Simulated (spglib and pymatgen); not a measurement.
LuGaO$_{3}$ structure problem

Space group P6₃cm (No. 185); a = b = 5.9026 Å, c = 11.5741 Å, α = β = 90.00°, γ = 120.00°

```csv
atom,site,symmetry,x,y,z
Lu,4b,3..,0.3333,0.6667,0.2320
Lu,2a,3.m,0.0000,0.0000,0.2730
Ga,6c,..m,0.3339,0.3339,0.4988
O,6c,..m,0.3052,0.3052,0.6633
O,6c,..m,0.3614,0.3614,0.3357
O,4b,3..,0.3333,0.6667,0.0192
O,2a,3.m,0.0000,0.0000,0.4745
```

Q: With the formal charges Lu +3, Ga +3, O -2, give the electrostatic site potentials and the Ewald energy per formula unit.

A: Ewald energy -172.30 eV per LuGaO3 (-16624 kJ/mol). Potentials: Lu (4b) -32.28 V, Lu (2a) -32.48 V, Ga (6c) -34.95 V, O (6c at 0.305, 0.305, 0.663) 23.36 V, O (6c at 0.361, 0.361, 0.336) 23.26 V, O (4b) 24.68 V, O (2a) 24.87 V (zero of potential: the cell average). This is the point-charge term alone, without repulsion, polarisation or covalency.

Structure: Materials Project mp-768505, relaxed with DFT. By spglib and pymatgen, symprec 0.01 Å.
